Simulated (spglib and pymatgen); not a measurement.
Space group Fm-3m (No. 225); a = b = c = 6.114 Å, α = β = γ = 90.00°

```csv
atom,site,symmetry,x,y,z
Tc,8c,-43m,0.2500,0.2500,0.2500
Tc,4b,m-3m,0.5000,0.5000,0.5000
Ge,4a,m-3m,0.0000,0.0000,0.0000
```

Task: Describe the stacking of atomic layers parallel to (001) and the surface mesh of an ideal cut.

Result: Surface mesh 4.323 Å × 4.323 Å, angle 90.0°, area 18.69 Å². The stacking repeats (up to a lateral shift) every 3.057 Å. Layers (atoms within 0.1 Å grouped), per mesh:

```csv
layer,height (Å),atoms,gap to next (Å)
1,0.00,Tc2,1.53
2,1.53,Ge Tc,1.53
```

Coordinates from mp-1187385 of the Materials Project (computed, not measured). Analysis: spglib and pymatgen, 0.01 Å.
